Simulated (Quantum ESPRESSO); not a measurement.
**Parameter sweep on RhS (P6_3mc, 4 atoms in the cell)**

```yaml
crystal:
  lattice:
    - [3.64000, 0.00000, 0.00000]
    - [-1.82000, 3.15233, 0.00000]
    - [0.00000, 0.00000, 6.43404]
  atoms:
    - { symbol: Rh, position: [0.66667, 0.33333, 0.50583] }
    - { symbol: Rh, position: [0.33333, 0.66667, 0.00583] }
    - { symbol: S, position: [0.66667, 0.33333, 0.86917] }
    - { symbol: S, position: [0.33333, 0.66667, 0.36917] }
```

Base run A: PBEsol, GBRV 1.5 ultrasoft (PBESOL) pseudopotentials in Quantum ESPRESSO 7.5, self-consistent single point.

Its settings: ecutwfc = 40 Ry; ecutrho = 320 Ry; occupations = smearing; smearing = gaussian; degauss = 0.0073499 Ry; potentials = {Rh: rh_pbesol_v1.4.uspp.F.UPF, S: s_pbesol_v1.4.uspp.F.UPF}; K_POINTS = automatic 8 8 4 0 0 0; conv_thr = 1e-10 Ry; mixing_beta = 0.5.

The starting cell comes from a database of computed structures (which also holds hypothetical and non-ambient phases and stackings), without a prior relaxation at this level. Spin polarisation is off. In the base run, with a pressure of about -7 GPa the cell is away from its equilibrium volume at this level.

ΔF is the free energy per atom less that of run A. 

```json
[
 {"run": "A", "mixing_beta": "0.5", "ΔF (meV/atom)": "0.00", "pressure (GPa)": "-7.45", "largest force (eV/Å)": "0.021", "iterations": "13"},
 {"run": "B", "mixing_beta": "0.05", "ΔF (meV/atom)": "0.00", "pressure (GPa)": "-7.45", "largest force (eV/Å)": "0.021", "iterations": "28"},
 {"run": "C", "mixing_beta": "0.1", "ΔF (meV/atom)": "0.00", "pressure (GPa)": "-7.45", "largest force (eV/Å)": "0.021", "iterations": "18"},
 {"run": "D", "mixing_beta": "0.2", "ΔF (meV/atom)": "0.00", "pressure (GPa)": "-7.45", "largest force (eV/Å)": "0.021", "iterations": "16"},
 {"run": "E", "mixing_beta": "0.3", "ΔF (meV/atom)": "0.00", "pressure (GPa)": "-7.45", "largest force (eV/Å)": "0.021", "iterations": "13"},
 {"run": "F", "mixing_beta": "0.4", "ΔF (meV/atom)": "0.00", "pressure (GPa)": "-7.45", "largest force (eV/Å)": "0.021", "iterations": "12"},
 {"run": "G", "mixing_beta": "0.6", "ΔF (meV/atom)": "0.00", "pressure (GPa)": "-7.45", "largest force (eV/Å)": "0.021", "iterations": "12"},
 {"run": "H", "mixing_beta": "0.8", "ΔF (meV/atom)": "0.00", "pressure (GPa)": "-7.45", "largest force (eV/Å)": "0.021", "iterations": "12"},
 {"run": "I", "mixing_beta": "0.9", "ΔF (meV/atom)": "0.00", "pressure (GPa)": "-7.45", "largest force (eV/Å)": "0.021", "iterations": "10"}
]
```

Runs B, C, D, E, F, G, H, I ended on the same solution as A (within 1 meV/atom). The fewest iterations to that state were 10 (I); the most were 28.
